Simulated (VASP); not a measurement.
# HfCoN2 with LDA + U: from relaxation to properties, part 4 of 8

Wanted: the relaxed cell of HfCoN2 and its properties. The cell is invented: it takes the structure of a Materials Project entry for HfTiN2 (space group 166 there), with some of its atoms replaced by other elements, volume scaled by an estimate. It may not be a known or stable phase. Left out of this account: 1 further run (optics: it ended just at its time limit, and its output was not read). The atoms of the start are displaced at random from the sites of a R-3m cell.

VASP 6.6.1, plane waves and PAW; the level of theory is named at each step.

Still holding for the runs below: The cell holds one magnetic atom, so no antiferromagnetic order fits into it. The valence top and the conduction bottom belong to opposite spins.

So far, gap on the k-mesh (eV): step 2 (rough relaxation of the start cell) 1.39; step 3 (full relaxation (LDA + U)) 1.52; step 4 (single point with fields (LDA + U)) 1.51.

## 5. Bands along the symmetry lines (LDA + U)

This step: LDA, DFT+U (Co d 6.2 eV, Hf d 7 eV), spin-polarised from a ferromagnetic start; plane waves and PAW (Hf_pv, Co, N); invented cell (VASP 6.6.1).

The mesh alone shows little of the dispersion and can miss band extrema, so KPOINTS_OPT adds a path through the symmetry points after the self-consistent cycle.

File INCAR:

```
SYSTEM = HfCoN2
PREC = Accurate
ENCUT = 520
EDIFF = 1E-06
NELM = 100
ISMEAR = -1
SIGMA = 0.05
LREAL = .FALSE.
ALGO = Normal
GGA = CA
NBANDS = 30
ISPIN = 2
MAGMOM = 0.055 2.699 0.099 0.099
LDAU = .TRUE.
LDAUTYPE = 2
LDAUL = 2 2 -1
LDAUU = 7 6.2 0
LDAUJ = 0 0 0
LDAUPRINT = 1
LASPH = .TRUE.
LMAXMIX = 4
LORBIT = 11
LWAVE = .FALSE.
LCHARG = .FALSE.
KPAR = 2
```

File POSCAR:

```
HfCoN2
1.0
    1.6068630800      0.9277228300      4.8881050100
   -1.6068630800      0.9277228300      4.8881050100
    0.0000000000     -1.8554456600      4.8881050100
Hf Co N
1 1 2
Direct
    0.5000000000      0.5000000000      0.5000000000
    0.0000000000      0.0000000000      0.0000000000
    0.7506245350      0.7506245350      0.7506245350
    0.2493754650      0.2493754650      0.2493754650
```

File KPOINTS:

```
Automatic mesh
0
Gamma
7 7 7
0 0 0
```

File KPOINTS_OPT:

```
Line mode
16
Line-mode
Reciprocal
  0.00000000   0.00000000   0.00000000 GAMMA
  0.50000000   0.00000000   0.00000000 L

  0.50000000   0.00000000   0.00000000 L
  0.50000000   0.19068065  -0.19068065 B1

  0.80931935   0.50000000   0.19068065 B
  0.50000000   0.50000000   0.50000000 Z

  0.50000000   0.50000000   0.50000000 Z
  0.00000000   0.00000000   0.00000000 GAMMA

  0.00000000   0.00000000   0.00000000 GAMMA
  0.34534032   0.00000000  -0.34534032 X

  0.65465968   0.34534032   0.00000000 Q
  0.50000000   0.50000000   0.00000000 F

  0.50000000   0.50000000   0.00000000 F
  0.65465968   0.65465968   0.19068065 P1

  0.65465968   0.65465968   0.19068065 P1
  0.50000000   0.50000000   0.50000000 Z

  0.50000000   0.00000000   0.00000000 L
  0.80931935   0.34534032   0.34534032 P
```

The projector-augmented-wave data sets are Hf_pv, Co and N (LDA family, release 64).

The run is started by

```
> mpirun -np 2 vasp_std
```

The log of the run:

```text
[... set-up lines as in an earlier step ...]
 entering main loop
       N       E                     dE             d eps       ncg     rms          rms(c)
DAV:   1     0.181029245968E+03    0.18103E+03   -0.13201E+04  5400   0.103E+03
DAV:   2    -0.225440374918E+02   -0.20357E+03   -0.18277E+03  5652   0.282E+02
DAV:   3    -0.390809044595E+02   -0.16537E+02   -0.15954E+02  6264   0.775E+01
DAV:   4    -0.393617026323E+02   -0.28080E+00   -0.28001E+00  6050   0.992E+00
DAV:   5    -0.393667964369E+02   -0.50938E-02   -0.50933E-02  6046   0.137E+00    0.612E+01
DAV:   6    -0.348071552311E+02    0.45596E+01   -0.47421E+01  6408   0.780E+01    0.515E+01
DAV:   7    -0.323720448179E+02    0.24351E+01   -0.34753E+01  6060   0.771E+01    0.458E+01
DAV:   8    -0.321900841473E+02    0.18196E+00   -0.20254E+00  6470   0.176E+01    0.202E+01
DAV:   9    -0.323202286950E+02   -0.13014E+00   -0.43227E+00  6606   0.212E+01    0.542E+00
DAV:  10    -0.327338747707E+02   -0.41365E+00   -0.11518E+00  6958   0.729E+00    0.273E+00
DAV:  11    -0.328958727683E+02   -0.16200E+00   -0.16708E-01  7034   0.296E+00    0.146E+00
DAV:  12    -0.329952912355E+02   -0.99418E-01   -0.11935E-01  6516   0.334E+00    0.572E-01
DAV:  13    -0.330128808558E+02   -0.17590E-01   -0.40496E-02  7292   0.131E+00    0.388E-01
DAV:  14    -0.330217576909E+02   -0.88768E-02   -0.11500E-02  6660   0.549E-01    0.287E-01
DAV:  15    -0.330320611648E+02   -0.10303E-01   -0.38366E-02  6244   0.117E+00    0.184E-01
DAV:  16    -0.330334360880E+02   -0.13749E-02   -0.10890E-02  6796   0.572E-01    0.135E-01
DAV:  17    -0.330341143354E+02   -0.67825E-03   -0.91375E-04  6784   0.223E-01    0.807E-02
DAV:  18    -0.330342610352E+02   -0.14670E-03   -0.62798E-04  6672   0.191E-01    0.263E-02
DAV:  19    -0.330343178987E+02   -0.56863E-04   -0.42850E-04  6892   0.115E-01    0.147E-02
DAV:  20    -0.330343219299E+02   -0.40312E-05   -0.38613E-05  7102   0.364E-02    0.683E-03
DAV:  21    -0.330343221622E+02   -0.23231E-06   -0.11238E-06  3964   0.899E-03
   1 F= -.33034322E+02 E0= -.33034322E+02  d E =-.119198E-07  mag=     3.0001
 Start KPOINTS_OPT (optional k-point list driver)
k-point batch [1-44\144]
       N       E                     dE             ncg
DAV:   1     0.422338748184E+04   -0.33690E+05     5360
DAV:   2    -0.412611290307E+04   -0.83495E+04     5648
DAV:   3    -0.480979600802E+04   -0.68368E+03     6294
DAV:   4    -0.482262526425E+04   -0.12829E+02     5756
DAV:   5    -0.482289217311E+04   -0.26691E+00     6684
DAV:   6    -0.482290325838E+04   -0.11085E-01     6834
DAV:   7    -0.482290341945E+04   -0.16107E-03     6792
DAV:   8    -0.482290342204E+04   -0.25945E-05     4590
DAV:   9    -0.482290342223E+04   -0.18908E-06     3612
[...]
k-point batch [133-144\144]
       N       E                     dE             ncg
DAV:   1     0.302220132484E+05   -0.12241E+05     1448
DAV:   2     0.279266298298E+05   -0.22954E+04     1570
DAV:   3     0.277414590171E+05   -0.18517E+03     1746
DAV:   4     0.277381311223E+05   -0.33279E+01     1518
DAV:   5     0.277380559409E+05   -0.75181E-01     1822
DAV:   6     0.277380527381E+05   -0.32028E-02     1880
DAV:   7     0.277380527182E+05   -0.19899E-04     1812
DAV:   8     0.277380527176E+05   -0.63624E-06     1204
```

Run time: 8.5 min. Hardware: 2 MPI ranks of AMD EPYC 7R43, shared host; peak memory 0.65 GiB.

From OUTCAR (step 5):

```text
   k-points           NKPTS =     44   k-points in BZ     NKDIM =     44   number of bands    NBANDS=     30

   NELECT =      29.0000    total number of electrons

atom =   1  type =  1  l = 2

 onsite density matrix

spin component  1

  0.1459 -0.0000  0.0000  0.0692 -0.0000
 -0.0000  0.1658 -0.0000 -0.0000  0.0692
  0.0000 -0.0000  0.0822  0.0000 -0.0000
  0.0692 -0.0000  0.0000  0.1658  0.0000
 -0.0000  0.0692 -0.0000  0.0000  0.1459

spin component  2

  0.1403 -0.0000  0.0000  0.0616 -0.0000
 -0.0000  0.1591 -0.0000 -0.0000  0.0616
  0.0000 -0.0000  0.0781  0.0000 -0.0000
  0.0616 -0.0000  0.0000  0.1591  0.0000
 -0.0000  0.0616 -0.0000  0.0000  0.1403

 occupancies and eigenvectors

  o =  0.0781  v =  0.0000  0.0000  0.0000  0.0000  0.0000  0.0000  0.0000 -1.0000  0.0000 -0.0000      0.0000  0.0000  0.0000  0.0000  0.0000  0.0000  0.0000  0.0000  0.0000  0.0000
  o =  0.0822  v =  0.0000  0.0000 -1.0000  0.0000 -0.0000  0.0000  0.0000  0.0000  0.0000  0.0000      0.0000  0.0000  0.0000  0.0000  0.0000  0.0000  0.0000  0.0000  0.0000  0.0000
  o =  0.0860  v =  0.0000  0.6548  0.0000 -0.0000 -0.7558  0.0000  0.0000  0.0000  0.0000  0.0000      0.0000  0.0000  0.0000  0.0000  0.0000  0.0000  0.0000  0.0000  0.0000  0.0000
  o =  0.0860  v = -0.7558  0.0000  0.0000  0.6548 -0.0000  0.0000  0.0000  0.0000  0.0000  0.0000      0.0000  0.0000  0.0000  0.0000  0.0000  0.0000  0.0000  0.0000  0.0000  0.0000
  o =  0.0874  v =  0.0000  0.0000  0.0000  0.0000  0.0000  0.0000  0.6516  0.0000 -0.0000 -0.7586      0.0000  0.0000  0.0000  0.0000  0.0000  0.0000  0.0000  0.0000  0.0000  0.0000
  o =  0.0874  v =  0.0000  0.0000  0.0000  0.0000  0.0000 -0.7586  0.0000  0.0000  0.6516 -0.0000      0.0000  0.0000  0.0000  0.0000  0.0000  0.0000  0.0000  0.0000  0.0000  0.0000
  o =  0.2120  v =  0.0000  0.0000  0.0000  0.0000  0.0000  0.0000  0.7586 -0.0000  0.0000  0.6516      0.0000  0.0000  0.0000  0.0000  0.0000  0.0000  0.0000  0.0000  0.0000  0.0000
  o =  0.2120  v =  0.0000  0.0000  0.0000  0.0000  0.0000  0.6516  0.0000  0.0000  0.7586 -0.0000      0.0000  0.0000  0.0000  0.0000  0.0000  0.0000  0.0000  0.0000  0.0000  0.0000
  o =  0.2258  v =  0.0000  0.7558 -0.0000  0.0000  0.6548  0.0000  0.0000  0.0000  0.0000  0.0000      0.0000  0.0000  0.0000  0.0000  0.0000  0.0000  0.0000  0.0000  0.0000  0.0000
  o =  0.2258  v =  0.6548  0.0000  0.0000  0.7558 -0.0000  0.0000  0.0000  0.0000  0.0000  0.0000      0.0000  0.0000  0.0000  0.0000  0.0000  0.0000  0.0000  0.0000  0.0000  0.0000

atom =   2  type =  2  l = 2

 onsite density matrix

spin component  1

  0.9816 -0.0000  0.0000  0.0258  0.0000
 -0.0000  1.0044 -0.0000  0.0000  0.0258
  0.0000 -0.0000  0.9708  0.0000 -0.0000
  0.0258  0.0000  0.0000  1.0044 -0.0000
  0.0000  0.0258 -0.0000 -0.0000  0.9816

spin component  2

  0.5204  0.0000 -0.0000 -0.3961 -0.0000
  0.0000  0.5873  0.0000  0.0000 -0.3961
 -0.0000  0.0000  0.0487 -0.0000 -0.0000
 -0.3961  0.0000 -0.0000  0.5873  0.0000
 -0.0000 -0.3961 -0.0000  0.0000  0.5204

 occupancies and eigenvectors

  o =  0.0487  v =  0.0000  0.0000  0.0000  0.0000  0.0000  0.0000  0.0000  1.0000  0.0000  0.0000      0.0000  0.0000  0.0000  0.0000  0.0000  0.0000  0.0000  0.0000  0.0000  0.0000
  o =  0.1563  v =  0.0000  0.0000  0.0000  0.0000  0.0000 -0.0000  0.6767 -0.0000 -0.0000  0.7363      0.0000  0.0000  0.0000  0.0000  0.0000  0.0000  0.0000  0.0000  0.0000  0.0000
  o =  0.1563  v =  0.0000  0.0000  0.0000  0.0000  0.0000 -0.7363 -0.0000  0.0000 -0.6767 -0.0000      0.0000  0.0000  0.0000  0.0000  0.0000  0.0000  0.0000  0.0000  0.0000  0.0000
  o =  0.9514  v =  0.0000  0.0000  0.0000  0.0000  0.0000  0.0000  0.7363  0.0000 -0.0000 -0.6767      0.0000  0.0000  0.0000  0.0000  0.0000  0.0000  0.0000  0.0000  0.0000  0.0000
  o =  0.9514  v =  0.0000  0.0000  0.0000  0.0000  0.0000 -0.6767  0.0000  0.0000  0.7363 -0.0000      0.0000  0.0000  0.0000  0.0000  0.0000  0.0000  0.0000  0.0000  0.0000  0.0000
  o =  0.9648  v =  0.0000 -0.5463  0.0000 -0.0000  0.8376  0.0000  0.0000  0.0000  0.0000  0.0000      0.0000  0.0000  0.0000  0.0000  0.0000  0.0000  0.0000  0.0000  0.0000  0.0000
  o =  0.9648  v = -0.8376  0.0000  0.0000  0.5463  0.0000  0.0000  0.0000  0.0000  0.0000  0.0000      0.0000  0.0000  0.0000  0.0000  0.0000  0.0000  0.0000  0.0000  0.0000  0.0000
  o =  0.9708  v =  0.0000  0.0000  1.0000 -0.0000 -0.0000  0.0000  0.0000  0.0000  0.0000  0.0000      0.0000  0.0000  0.0000  0.0000  0.0000  0.0000  0.0000  0.0000  0.0000  0.0000
  o =  1.0212  v =  0.0000 -0.8376  0.0000  0.0000 -0.5463  0.0000  0.0000  0.0000  0.0000  0.0000      0.0000  0.0000  0.0000  0.0000  0.0000  0.0000  0.0000  0.0000  0.0000  0.0000
  o =  1.0212  v =  0.5463  0.0000  0.0000  0.8376  0.0000  0.0000  0.0000  0.0000  0.0000  0.0000      0.0000  0.0000  0.0000  0.0000  0.0000  0.0000  0.0000  0.0000  0.0000  0.0000

 E-fermi :   7.7326

 spin component 1
 k-point     1 :       0.0000    0.0000    0.0000
  band No.  band energies     occupation
    ...
     12       4.6377      1.00000
     13       4.6377      1.00000
     14       6.2495      1.00000
     15       6.2495      1.00000
     16       6.5551      1.00000
     17      10.7226      0.00000
     18      11.2805      0.00000
     19      11.2805      0.00000
     20      12.3505      0.00000
     21      12.4413      0.00000
    ...

 k-point     2 :       0.1429   -0.0000   -0.0000
  band No.  band energies     occupation
    ...
     12       3.8415      1.00000
     13       4.6212      1.00000
     14       5.2897      1.00000
     15       6.1311      1.00000
     16       6.8896      1.00000
     17      10.7014      0.00000
     18      11.7624      0.00000
     19      11.7862      0.00000
     20      12.3071      0.00000
     21      13.3423      0.00000
    ...

  Total        0.0514093      0.0514093      0.0301719      0.0000000     -0.0000000      0.0000000
  in kB        1.8839232      1.8839232      1.1056661      0.0000000     -0.0000000      0.0000000
  external PRESSURE =       1.6245042 kB  Pullay stress =       0.0000000 kB

 POSITION                                       TOTAL-FORCE (eV/Angst)
 -----------------------------------------------------------------------------------
      0.00000      0.00000      7.33216         0.000000      0.000000      0.000000
      0.00000      0.00000      0.00000         0.000000      0.000000      0.000000
      0.00000      0.00000     11.00739         0.000000      0.000000     -0.010711
      0.00000      0.00000      3.65692         0.000000      0.000000      0.010711
 -----------------------------------------------------------------------------------
    total drift:                               -0.000000     -0.000000      0.000000

  FREE ENERGIE OF THE ION-ELECTRON SYSTEM (eV)
  ---------------------------------------------------
  free  energy   TOTEN  =       -33.0343221622 eV

  energy  without entropy=      -33.0343221503  energy(sigma->0) =      -33.03432216

[... 9 parts as in an earlier step ...]

[... 13 further parts left out ...]
```

Spin-orbit coupling is off here; with elements this heavy it splits and shifts levels by tenths of an eV or more.

This step gave:

```
bands                                             : 30
Fermi energy                                      : 7.733 eV
pressure                                          : 0.1625 GPa
moment of the cell, from the last line of the log : 3.000 μB
least gap on mesh and path                        : 1.375 eV
least direct gap on mesh and path                 : 2.205 eV
valence top at k                                  : 0.09209, 0, -0.09209
conduction bottom at k                            : 0.5, 0.5, 0
```

Spin up. Electronic bands along the path, in eV, zero at the valence-band top; v1 is the highest filled band, c1 the lowest empty one:

```tsv
point	v4	v3	v2	v1	c1	c2	c3	c4
Γ	-2.41	-0.80	-0.80	-0.50	3.67	4.23	4.23	5.30
0.47 of the way	-2.71	-2.59	-0.91	-0.41	3.34	5.04	5.36	5.87
L	-3.36	-3.30	-0.90	-0.50	2.78	6.43	7.00	7.31
0.53 of the way	-3.46	-2.29	-1.60	-1.06	4.01	5.49	5.87	6.69
B1	-3.23	-3.02	-1.32	-0.58	4.21	4.71	5.73	7.22
jump to B	-3.23	-3.02	-1.32	-0.58	4.21	4.71	5.73	7.22
0.47 of the way	-2.88	-2.18	-1.66	-0.43	3.66	3.89	5.92	6.37
Z	-3.17	-3.17	-0.10	-0.10	3.49	4.08	4.08	6.17
0.47 of the way	-2.87	-1.75	-0.37	-0.37	3.84	4.15	4.15	5.12
Γ	-2.41	-0.80	-0.80	-0.50	3.67	4.23	4.23	5.30
0.53 of the way	-3.61	-2.03	-1.75	-0.58	4.10	4.40	5.72	6.78
X	-3.40	-2.83	-1.45	-0.64	4.27	5.14	5.31	7.05
jump to Q	-3.40	-2.83	-1.45	-0.64	4.27	5.14	5.31	7.05
0.53 of the way	-2.80	-2.76	-1.09	-0.73	2.87	5.46	6.14	7.25
F	-2.10	-1.80	-1.69	-1.06	2.33	6.05	6.17	7.08
0.47 of the way	-2.26	-1.75	-1.65	-1.04	2.36	6.01	6.31	7.09
P1	-2.54	-1.92	-1.38	-1.00	2.45	6.00	6.59	7.06
0.47 of the way	-2.39	-2.35	-1.31	-0.93	2.99	5.04	5.39	5.50
Z	-3.17	-3.17	-0.10	-0.10	3.49	4.08	4.08	6.17
jump to L	-3.36	-3.30	-0.90	-0.50	2.78	6.43	7.00	7.31
0.47 of the way	-3.16	-2.85	-0.91	-0.73	2.69	6.34	7.04	7.22
P	-2.54	-1.92	-1.38	-1.00	2.45	6.00	6.59	7.06
```

Of the projections kept (Hf, Co, N), the largest for each band there; the rest of the weight can lie on other orbitals:

```tsv
point	v4	v3	v2	v1	c1	c2	c3	c4
Γ	N 0.40	N 0.91	N 0.91	N 0.94	N 0.53	Hf 0.91	Hf 0.91	Hf 0.80
L	N 0.62	Co 0.63	N 0.54	N 0.63	Hf 0.73	Hf 0.76	Hf 0.97	Co 0.44
B1	Co 0.51	N 0.44	N 0.55	N 0.59	Hf 0.80	Hf 0.69	Hf 0.75	Co 0.46
B	Co 0.51	N 0.44	N 0.55	N 0.59	Hf 0.80	Hf 0.69	Hf 0.75	Co 0.46
Z	N 0.58	N 0.58	N 0.72	N 0.72	Hf 0.70	Hf 0.95	Hf 0.95	N 0.46
Γ	N 0.40	N 0.91	N 0.91	N 0.94	N 0.53	Hf 0.91	Hf 0.91	Hf 0.80
```

Spin down. The electronic bands at the labelled points (eV, zero at the valence-band top; v1 is the highest filled band, c1 the lowest empty one):

```tsv
point	v4	v3	v2	v1	c1	c2	c3	c4
Γ	-3.21	-0.60	-0.60	-0.27	1.93	2.34	2.34	4.12
0.47 of the way	-3.25	-2.68	-1.20	-0.99	2.23	2.76	3.35	3.63
L	-3.17	-2.70	-2.12	-1.12	2.41	2.88	3.34	3.68
0.53 of the way	-3.07	-2.54	-1.83	-1.39	2.38	3.12	3.52	4.11
B1	-2.70	-2.48	-1.97	-1.15	2.18	3.23	3.45	4.48
jump to B	-2.70	-2.48	-1.97	-1.15	2.18	3.23	3.45	4.48
0.47 of the way	-2.72	-2.57	-1.55	-1.42	1.97	2.78	3.12	4.27
Z	-2.99	-2.99	-1.80	-1.80	1.71	3.56	3.56	3.62
0.47 of the way	-3.15	-1.60	-1.26	-1.26	1.80	3.04	3.04	4.05
Γ	-3.21	-0.60	-0.60	-0.27	1.93	2.34	2.34	4.12
0.53 of the way	-3.38	-2.29	-2.07	-1.16	2.44	2.85	3.62	4.24
X	-2.65	-2.57	-2.02	-1.15	2.21	3.29	3.40	4.60
jump to Q	-2.65	-2.57	-2.02	-1.15	2.21	3.29	3.40	4.60
0.53 of the way	-2.62	-2.18	-1.92	-1.21	1.70	3.17	3.26	4.27
F	-2.36	-1.91	-1.76	-1.47	1.38	2.85	3.23	4.23
0.47 of the way	-2.37	-2.07	-1.62	-1.48	1.41	2.86	3.20	4.22
P1	-2.40	-2.34	-1.54	-1.43	1.52	2.90	3.13	4.17
0.47 of the way	-2.44	-2.14	-1.76	-1.60	1.80	2.86	2.89	4.06
Z	-2.99	-2.99	-1.80	-1.80	1.71	3.56	3.56	3.62
jump to L	-3.17	-2.70	-2.12	-1.12	2.41	2.88	3.34	3.68
0.47 of the way	-2.87	-2.61	-1.97	-1.19	2.06	3.01	3.19	3.86
P	-2.40	-2.34	-1.54	-1.43	1.52	2.90	3.13	4.17
```

Of the projections kept (Hf, Co, N), the largest for each band there; the rest of the weight can lie on other orbitals:

```tsv
point	v4	v3	v2	v1	c1	c2	c3	c4
Γ	Co 0.86	N 0.91	N 0.91	N 0.94	Co 0.89	Co 0.84	Co 0.84	N 0.48
L	N 0.61	Co 0.47	Co 0.59	Co 0.51	Co 0.96	Hf 0.73	Co 0.84	Co 0.83
B1	N 0.46	N 0.56	Co 0.70	Co 0.51	Co 0.90	Co 0.81	Co 0.84	Hf 0.69
B	N 0.46	N 0.56	Co 0.70	Co 0.51	Co 0.90	Co 0.81	Co 0.84	Hf 0.69
Z	N 0.58	N 0.58	N 0.61	N 0.61	Co 0.94	Co 0.77	Co 0.77	Hf 0.71
Γ	Co 0.86	N 0.91	N 0.91	N 0.94	Co 0.89	Co 0.84	Co 0.84	N 0.48
```

The path lowers the gap by 0.14 eV against the mesh alone, so a band edge lies off the mesh.

[end of part 4 of 8]

[Lines on the potential files, build, host, timing and source positions are cut from VASP's logs without a mark.]

[Logs are printed without paths, hosts, clocks, repeated set-up lines and the standing remarks that a program may print on its own settings, such as how far it seeks lower states.]

[Hosts, paths, dates, database ids (printed as entryN), source tags and the programs' standing remarks are cut or masked in the printed files.]

[A measured line is paired with the nearest computed mode of its activity, which favours agreement.]

[In band tables of VASP the shares of atoms and orbitals are scaled to a sum of 1 inside the atoms' spheres.]
